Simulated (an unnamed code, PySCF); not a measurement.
H3AlB, SMILES `[BH2][AlH-]` (triplet; the order of the spin states depends on the level) (charge -1, multiplicity 3). This triplet lies 0.14 eV above the relaxed singlet at the level B3LYP-D3(BJ)/def2-TZVPD (PySCF); other levels give the other order.

Cartesian coordinates (Å):
```xyz
5

B     -0.7968    -0.0956     0.0321
Al     1.2111    -0.5645     0.1377
H     -1.6878    -0.8842     0.2371
H     -1.1476     1.0287    -0.2560
H      2.4211     0.5156    -0.1509
```
Charge -1, spin multiplicity 3.

Problem. Give the natural occupations of the active orbitals, the CASSCF energy and the corrected energy for frozen-core fic-MRCISD+Q@CASSCF(10e,11o)/aug-cc-pVTZ // B3LYP-D3(BJ)/def2-TZVPD in the unnamed code.

Solution. 
- natural occupations = 1.98, 1.98, 1.98, 1.96, 1.00, 0.99, 0.03, 0.02, 0.02, 0.02, 0.02
- CASSCF energy = -268.3719 Ha
- corrected energy = -268.5258 Ha
- weight of the reference = 0.924
